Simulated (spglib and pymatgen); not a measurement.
Space group Pbcn (No. 60); a = 6.6795 Å, b = 5.1540 Å, c = 13.5704 Å, α = 90.00°, β = 90.00°, γ = 90.00°

```tsv
atom	site	symmetry	x	y	z
Hf	8d	1	0.3985	0.2299	0.1456
Co	8d	1	0.7227	0.0065	0.0179
Co	4c	.2.	0.0000	0.2239	0.2500
Si	8d	1	0.0177	0.2154	0.0686
Si	8d	1	0.2464	0.4792	0.3134
```

Task: Expand the sites to the full conventional cell.

Result: 36 atoms, in fractional coordinates:

| atom | x | y | z |
|---|---|---|---|
| Hf | 0.1015 | 0.2701 | 0.6456 |
| Hf | 0.1015 | 0.7299 | 0.1456 |
| Hf | 0.3985 | 0.2299 | 0.1456 |
| Hf | 0.3985 | 0.7701 | 0.6456 |
| Hf | 0.6015 | 0.2299 | 0.3544 |
| Hf | 0.6015 | 0.7701 | 0.8544 |
| Hf | 0.8985 | 0.2701 | 0.8544 |
| Hf | 0.8985 | 0.7299 | 0.3544 |
| Co | 0.2227 | 0.4935 | 0.9821 |
| Co | 0.2227 | 0.5065 | 0.4821 |
| Co | 0.2773 | 0.0065 | 0.4821 |
| Co | 0.2773 | 0.9935 | 0.9821 |
| Co | 0.7227 | 0.0065 | 0.0179 |
| Co | 0.7227 | 0.9935 | 0.5179 |
| Co | 0.7773 | 0.4935 | 0.5179 |
| Co | 0.7773 | 0.5065 | 0.0179 |
| Co | 0.0000 | 0.2239 | 0.2500 |
| Co | 0.0000 | 0.7761 | 0.7500 |
| Co | 0.5000 | 0.2761 | 0.7500 |
| Co | 0.5000 | 0.7239 | 0.2500 |
| Si | 0.0177 | 0.2154 | 0.0686 |
| Si | 0.0177 | 0.7846 | 0.5686 |
| Si | 0.4823 | 0.2846 | 0.5686 |
| Si | 0.4823 | 0.7154 | 0.0686 |
| Si | 0.5177 | 0.2846 | 0.9314 |
| Si | 0.5177 | 0.7154 | 0.4314 |
| Si | 0.9823 | 0.2154 | 0.4314 |
| Si | 0.9823 | 0.7846 | 0.9314 |
| Si | 0.2464 | 0.4792 | 0.3134 |
| Si | 0.2464 | 0.5208 | 0.8134 |
| Si | 0.2536 | 0.0208 | 0.8134 |
| Si | 0.2536 | 0.9792 | 0.3134 |
| Si | 0.7464 | 0.0208 | 0.6866 |
| Si | 0.7464 | 0.9792 | 0.1866 |
| Si | 0.7536 | 0.4792 | 0.1866 |
| Si | 0.7536 | 0.5208 | 0.6866 |

Structure: Materials Project mp-607990, relaxed with DFT. Worked out with spglib and pymatgen to 0.01 Å.
